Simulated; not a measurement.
Conformers of C4H10O (SMILES CCOCC), B3LYP-D3(BJ)/def2-TZVP minima from an xTB search, which can miss the lowest.
Conformer 1 (charge 0, multiplicity 1):
```json
[
 {"atom": "C", "x (Å)": "2.3284", "y (Å)": "0.5508", "z (Å)": "-0.3679"},
 {"atom": "C", "x (Å)": "1.2173", "y (Å)": "-0.3212", "z (Å)": "0.1755"},
 {"atom": "O", "x (Å)": "-0.0262", "y (Å)": "0.2644", "z (Å)": "-0.1597"},
 {"atom": "C", "x (Å)": "-1.1382", "y (Å)": "-0.4749", "z (Å)": "0.3078"},
 {"atom": "C", "x (Å)": "-2.4066", "y (Å)": "0.2369", "z (Å)": "-0.1101"},
 {"atom": "H", "x (Å)": "2.2493", "y (Å)": "0.6399", "z (Å)": "-1.4522"},
 {"atom": "H", "x (Å)": "2.2750", "y (Å)": "1.5515", "z (Å)": "0.0629"},
 {"atom": "H", "x (Å)": "3.3017", "y (Å)": "0.1204", "z (Å)": "-0.1255"},
 {"atom": "H", "x (Å)": "1.3012", "y (Å)": "-0.4197", "z (Å)": "1.2676"},
 {"atom": "H", "x (Å)": "1.2783", "y (Å)": "-1.3347", "z (Å)": "-0.2473"},
 {"atom": "H", "x (Å)": "-1.0897", "y (Å)": "-0.5695", "z (Å)": "1.4025"},
 {"atom": "H", "x (Å)": "-1.1107", "y (Å)": "-1.4929", "z (Å)": "-0.1074"},
 {"atom": "H", "x (Å)": "-3.2828", "y (Å)": "-0.3123", "z (Å)": "0.2394"},
 {"atom": "H", "x (Å)": "-2.4595", "y (Å)": "0.3186", "z (Å)": "-1.1965"},
 {"atom": "H", "x (Å)": "-2.4375", "y (Å)": "1.2427", "z (Å)": "0.3110"}
]
```
Conformer 2 (charge 0, multiplicity 1, Z-matrix in Å and degrees):
```
O
C 1 1.4169
H 2 1.0973 1 110.78
H 2 1.0998 3 107.32 1 -119.58
C 1 1.4178 2 114.67 3 -65.36
H 5 1.0913 1 105.34 2 -165.28
H 5 1.0992 6 107.59 1 -116.98
C 2 1.5137 3 110.12 4 -120.49
H 8 1.0907 2 110.58 3 178.75
H 8 1.0909 9 108.29 2 -121.14
H 8 1.0916 9 108.63 10 -117.62
C 5 1.5226 6 109.91 7 -120.08
H 12 1.0908 5 112.00 6 176.48
H 12 1.0912 13 108.40 5 -121.95
H 12 1.0923 13 107.66 14 -117.06
```

Cores are frozen in the correlated methods. MP2 and its Hartree–Fock in cc-pVTZ are density fitted.

Programs: an electronic-structure code (Gaussian orbitals). Values without a source in brackets are computed.

The energy of conformer 2 above conformer 1 is E(conformer 2) − E(conformer 1). Total energies (hartree):

```tsv
level	conformer 2	conformer 1
HF/cc-pVDZ	-232.1587999	-232.1616559
MP2/cc-pVDZ	-232.9228309	-232.9248416
HF/cc-pVTZ	-232.2294100	-232.2324023
MP2/cc-pVTZ	-233.1757724	-233.1779073
CCSD(T)/cc-pVDZ	-233.0103424	-233.0122373
```

Problem. Work out the energy of conformer 2 above conformer 1 at the basis-set limit: extrapolate the MP2 correlation part as X⁻³, take Hartree–Fock from the larger set, and add the CCSD(T) − MP2 difference of cc-pVDZ.

Solution. 
1. Differences (1 hartree = 627.509 kcal/mol): HF/cc-pVDZ 1.792; MP2/cc-pVDZ 1.262; HF/cc-pVTZ 1.878; MP2/cc-pVTZ 1.340; CCSD(T)/cc-pVDZ 1.189.
2. Correlation parts, MP2 less HF: -0.530 in cc-pVDZ (X = 2), -0.538 in cc-pVTZ (X = 3).
3. Limit (3³·(-0.538) − 2³·(-0.530))/(3³ − 2³) = -0.541; with HF/cc-pVTZ it gives 1.336.
4. CCSD(T) less MP2 in cc-pVDZ: -0.073.
Result: 1.26 kcal/mol, against 1.26 at MP2/cc-pVDZ. It is an estimate of this method's limit, not of the exact value.

The program is a code for electronic structure.
